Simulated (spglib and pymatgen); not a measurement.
A powder of Nb2Co3Ge is hexagonal.

Simulated powder pattern, Cu Kα1, λ = 1.54056 Å (kinematic, ideal powder, no thermal factors, no anomalous dispersion; the 18 strongest lines at most, above 1 %, up to 2θ = 90°):

```tsv
2θ (°)	I/Imax (%)
36.92	47
41.48	70
42.89	9.1
44.13	100
44.58	64
47.70	12
49.39	9.4
52.69	7.4
65.02	4.0
66.52	8.1
69.62	25
71.54	23
74.67	2.4
77.19	23
78.16	6.3
78.58	23
78.61	3.3
88.78	4.7
```

What lattice and cell parameters give these lines?

Centring P, a = b = 4.865 Å, c = 7.620 Å, α = β = 90.00°, γ = 120.00°. Lines: 36.92° (1 1 -2 0), 41.48° (1 0 -1 3), 42.89° (2 0 -2 0), 44.13° (1 1 -2 2), 44.58° (2 0 -2 1), 47.70° (0004), 49.39° (2 0 -2 2), 52.69° (1 0 -1 4), 65.02° (1 0 -1 5), 66.52° (3 0 -3 0), 69.62° (2 1 -3 3), 71.54° (3 0 -3 2), 74.67° (0006), 77.19° (2 0 -2 5), 78.16° (2 1 -3 4), 78.58° (2 2 -4 0), 78.61° (1 0 -1 6), 88.78° (2 1 -3 5). The structure behind the pattern has space group P6₃/mmc (No. 194); the lines alone need not fix it.

Coordinates from mp-1220720 of the Materials Project (computed, not measured). Analysis: spglib and pymatgen, 0.01 Å.
